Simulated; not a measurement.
Input and output of a self-consistent single point for CuI (R3m, 2 atoms in the cell) (unnamed code).

Method: PBEsol, default PAW files made with PBE (plane waves; the unnamed code).

The change in words: lattice scaled by 0.98; kpoints.mp_grid.grid: 7 7 7 → 9 9 9. Reference geometry:
```yaml
crystal:
  lattice:
    - [0.00000, 3.04013, 3.04013]
    - [3.04013, 0.00000, 3.04013]
    - [3.04013, 3.04013, 0.00000]
  atoms:
    - { symbol: Cu, position: [0.00475, 0.00475, 0.00475] }
    - { symbol: I, position: [0.25000, 0.25000, 0.25000] }
```

Reference input (self-consistent single point, DFT, PBEsol, plane waves, default PAW files made with PBE): basis.ecutwfc = 420 eV; kpoints.mp_grid.grid = 7 7 7; hamiltonian.xc = pbesol; hamiltonian.pseudopotentials = {kind: paw} (the program's default PAW files); scf.occupations.method = fermi_dirac; scf.occupations.width = 0.05 eV. This run's input differs from it in these lines:

Input for the unnamed code:
```diff
@@ -2,5 +2,5 @@
   lattice:
-    - [0.00000000, 3.04012500, 3.04012500]
-    - [3.04012500, 0.00000000, 3.04012500]
-    - [3.04012500, 3.04012500, 0.00000000]
+    - [0.00000000, 2.97932300, 2.97932300]
+    - [2.97932300, 0.00000000, 2.97932300]
+    - [2.97932300, 2.97932300, 0.00000000]
   atoms:
@@ -11,3 +11,3 @@
 kpoints:
-  mp_grid: { grid: [7, 7, 7] }
+  mp_grid: { grid: [9, 9, 9] }
 hamiltonian:
```

Output, abridged:

```
SCF iter   1: F=—  HF=-14021.290850 eV  |F-HF|=—  |Δ(HF+E_count)|=         —  Δρ=8.60e-3  dr2=2.28e-2  ethr=1.77e-3  ⟨swp⟩=6.1  Hψ=9202  notcnv=0
all-band conjugate gradients solve this SCF's bands
preconditioner: auto → none
SCF iter   2: F=—  HF=-14021.295436 eV  |F-HF|=—  |Δ(HF+E_count)|=   4.59e-3  Δρ=1.11e-2  dr2=4.26e-2  ethr=6.33e-5  ⟨swp⟩=2.1  Hψ=4442  notcnv=0
SCF iter   3: F=—  HF=-14021.284880 eV  |F-HF|=—  |Δ(HF+E_count)|=   1.06e-2  Δρ=1.77e-3  dr2=9.08e-4  ethr=6.33e-5  ⟨swp⟩=2.2  Hψ=3583  notcnv=0
SCF iter   4: F=—  HF=-14021.284813 eV  |F-HF|=—  |Δ(HF+E_count)|=   6.63e-5  Δρ=3.80e-4  dr2=3.89e-5  ethr=2.52e-6  ⟨swp⟩=2.0  Hψ=2895  notcnv=0
SCF iter   5: F=—  HF=-14021.284832 eV  |F-HF|=—  |Δ(HF+E_count)|=   1.88e-5  Δρ=3.51e-5  dr2=4.20e-7  ethr=1.08e-7  ⟨swp⟩=2.0  Hψ=2499  notcnv=0
SCF iter   6: F=-14021.284832 eV  HF=-14021.284832 eV  |F-HF|=1.14e-8  |Δ(HF+E_count)|=   2.15e-7  Δρ=7.56e-6  dr2=3.38e-8  ethr=2.78e-10  ⟨swp⟩=7.0  Hψ=9198  notcnv=0
SCF 1 converged in 6 iterations: F = -14021.284832 eV  dr2 = 3.38e-8
Free energy (F): -14021.284832 eV
Internal energy: -14021.284832 eV  (E = F + TS)
E sigma→0 (E₀):  -14021.284832 eV
Entropy (-TS):   -0.000000 eV (-0.000 meV/atom)
Fermi energy:    9.394379 eV
--- Forces (eV/Å), atoms counted from 1 ---
  atom   1  Cu    -0.09959618    -0.09959618    -0.09959618
  atom   2  I      0.09958119     0.09958119     0.09958119
--- Stress (GPa, compression-positive) ---
       -0.410324       0.400618       0.400618
        0.400618      -0.410324       0.400618
        0.400618       0.400618      -0.410324
  P = ⅓ Tr σ = -0.4103 GPa (-4.103 kbar)
  The stress holds the Pulay correction. Without it, at fixed plane waves, as pw.x and ABINIT print it: P = -0.4575 GPa
```

The run converged in 6 iterations. Against the reference run the free energy falls by 18.0 meV/atom, the pressure goes from -2.83 to -0.41 GPa, the largest force goes from 0.123 to 0.173 eV/Å and the gap on the mesh goes from 0.976 to 1.136 eV.

The starting cell has typed, rounded lattice constants, without a prior relaxation at this level. Its lattice was rescaled by up to half a per cent. One atom was moved a little off its site on purpose. For this run, on top of that: lattice scaled by 0.98. Spin-orbit coupling is off. The unnamed code's pressure includes its estimate of the finite-basis (Pulay) stress.
